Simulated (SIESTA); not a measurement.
SIESTA 5.4.2, DFT, PBE, numerical atomic orbitals DZP, PseudoDojo PBE standard norm-conserving (rewritten from UPF to PSML): diamond-structure Si, atoms displaced (Si96), 96 atoms. Basis and mesh were picked for this test and aren't claimed converged.

| Property | Result |
|---|---|
| cell | 16.29, 10.86, 10.86 Å; 90, 90, 90° |
| distance to the nearest atom | 2.24 to 2.37 Å |
| task | scf |
| k mesh | 1×1×1 |
| PAO.BasisSize | DZP |
| PAO.EnergyShift | 0.01 Ry |
| MeshCutoff | 300 Ry |
| ElectronicTemperature | 300 K |
| MaxSCFIterations | 200 |
| SCF.Mixer.Method | Pulay |
| SCF.Mixer.Weight | 0.25 |
| SCF.Mixer.History | 6 |
| SCF.DM.Tolerance | 0.0001 |
| SolutionMethod | diagon (default) |
| Diag.Algorithm | Divide-and-Conquer (default) |
| SCF.Mix | Hamiltonian (default) |
| SCF.H.Tolerance | 0.001 eV (default) |
| SCF.Mixer.Variant | stable (default) |
| k-points | 1 |
| basis orbitals | 1248 |
| electrons | 384 |
| real-space mesh | 180×120×120 |

Hardware: AMD EPYC (Zen 5), 96 cores on 1 socket, no SMT, 12 L3 cache groups.

Wall times, medians of two to five repeats, each run alone on the node (launch to exit). Unless noted, each process is bound to its own block of adjacent cores. Build: conda-forge: Open MPI, OpenBLAS, ScaLAPACK, ELSI, no OpenMP. Other compilers and libraries give other times. Scratch files lie in a memory file system.

Ways to run it:
- 2 ranks
- 64 ranks
- 16 ranks
- 24 ranks
- 4 ranks
- 8 ranks
- 32 ranks
- 96 ranks
- 48 ranks

Which of these needs the most memory in all, and which the least?

Most: 96 ranks, 14 GiB; least: 2 ranks, 2.0 GiB (peak over all processes, with shared segments and scratch files, sampled up to once a second).

```
way       memory in all  wall time
--------  -------------  ---------
2 ranks         2.0 GiB       90 s
4 ranks         2.3 GiB       47 s
8 ranks         2.8 GiB       25 s
16 ranks        3.8 GiB       13 s
24 ranks        4.8 GiB      9.2 s
32 ranks        5.9 GiB      7.7 s
48 ranks        7.9 GiB      6.6 s
64 ranks        9.8 GiB      6.2 s
96 ranks         14 GiB      6.5 s
```
